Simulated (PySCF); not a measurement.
Gas-phase reaction: SiH3F + SiH2F2 → Si2H5 + 3 F

Method: PySCF energies plus ideal-gas RRHO corrections (1 bar). † marks an energy on the PBE0/def2-TZVP geometry and frequencies; other levels use their own. MP2 freezes the core. 6-31G* has spherical d functions here. Open shells (unrestricted): Si2H5 (multiplicity 2), F (multiplicity 2, electronic degeneracy 6); the rest are closed-shell singlets. Spin-orbit splitting is ignored; it lowers the true energy and changes the entropy of F. B3LYP is the form with VWN-RPA correlation. Si2H5: computed as isolated molecules; such fragments, hydroxides, amides, oligomers or adducts are transient or little studied in the gas. MP2 isn't extrapolated to the basis-set limit; its ΔH°(298 K) is 1526.8 kJ in def2-SVP and 1652.4 kJ in def2-TZVPP. The harmonic model lacks anharmonicity and excited electronic states, which grow with temperature; levels with a mode under 35 cm⁻¹ are left out. Internal rotation in Si2H5 is treated as a harmonic vibration of one conformer, which makes the entropy rough.

ΔH° and ΔS° at 298 K: B3LYP/6-31G* 1521 kJ, 273 J/K; MP2/def2-SVP† 1527 kJ, 273 J/K; PBE/def2-TZVP† 1572 kJ, 273 J/K; PBE0/def2-TZVP 1518 kJ, 273 J/K; ωB97M-V/def2-TZVP† 1582 kJ, 273 J/K.

### Question
With the heat capacities included, give log10 K (1 bar) at 500, 1000, 1400, 1800, 2000 K from B3LYP/6-31G*, MP2/def2-SVP†, PBE/def2-TZVP†, PBE0/def2-TZVP, ωB97M-V/def2-TZVP†.

### Answer
```tsv
T (K)	B3LYP/6-31G*	MP2/def2-SVP†	PBE/def2-TZVP†	PBE0/def2-TZVP	ωB97M-V/def2-TZVP†
500	-144.5	-145.1	-149.7	-144.2	-150.8
1000	-64.5	-64.8	-67.2	-64.4	-67.7
1400	-41.6	-41.8	-43.5	-41.5	-43.8
1800	-28.8	-29.0	-30.3	-28.7	-30.6
2000	-24.3	-24.5	-25.7	-24.3	-25.9
```
